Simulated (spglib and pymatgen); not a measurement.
# Au(OF₃)₂ structure problem

```
CELL_PARAMETERS angstrom
      4.85310     0.00000     0.00000
      1.18424     4.80766     0.00000
      0.93465     0.17966     5.05405
ATOMIC_POSITIONS crystal
  Au 0.00000 0.00000 0.00000
  O  0.39658 0.49079 0.46329
  O  0.60342 0.50921 0.53671
  F  0.93542 0.70489 0.81617
  F  0.06458 0.29511 0.18383
  F  0.21544 0.10244 0.67136
  F  0.78456 0.89756 0.32864
  F  0.65165 0.23884 0.91520
  F  0.34835 0.76116 0.08480
```

Compute the reciprocal basis b1, b2, b3 (a_i·b_j = 2π δ_ij).

rows in 1/Å:
```
 1.2947  -0.3189  -0.2281
 0.0000   1.3069  -0.0465
 0.0000   0.0000   1.2432
```

Zone volume 2.104 Å⁻³.

Reduce the Γ-centred 7×7×7 Monkhorst–Pack mesh by symmetry and time reversal: how many points are left?

172 of 343.

Structure: Materials Project mp-990238, relaxed with DFT. By spglib and pymatgen, symprec 0.01 Å.
